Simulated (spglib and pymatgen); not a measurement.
**CoO: one structure**

```
CoO
1.0
    3.19765     0.00000     0.00000
   -1.59882     2.76925     0.00000
    0.00000     0.00000     5.22871
Co O
2 2
Direct
  0.33333   0.66667   0.00347
  0.66667   0.33333   0.50347
  0.33333   0.66667   0.37161
  0.66667   0.33333   0.87161
```

Question: Give the reciprocal lattice vectors (with 2π) and the volume of the Brillouin zone.

Answer: rows in 1/Å:
```
1.9649  1.1345  0.0000
0.0000  2.2689  0.0000
0.0000  0.0000  1.2017
```

Zone volume 5.357 Å⁻³.

Question: Reduce the Γ-centred 8×8×5 Monkhorst–Pack mesh by symmetry and time reversal: how many points are left?

Answer: 30 of 320.

Question: Which high-symmetry points and path would a band plot use?

Answer: This is not unique; one that fits is the path of Hinuma et al. (seekpath, lattice type hP2): Γ–M, M–K, K–Γ, Γ–A, A–L, L–H, H–A, L–M, H–K.

| point | k1 | k2 | k3 |
|---|---|---|---|
| Γ | 0.0000 | 0.0000 | 0.0000 |
| M | 0.5000 | 0.0000 | 0.0000 |
| K | 0.3333 | 0.3333 | 0.0000 |
| A | 0.0000 | 0.0000 | 0.5000 |
| L | 0.5000 | 0.0000 | 0.5000 |
| H | 0.3333 | 0.3333 | 0.5000 |

The structure is the DFT-relaxed one (GGA, GGA+U or r2SCAN) of Materials Project entry mp-19128. (spglib and pymatgen; tolerance 0.01 Å.)
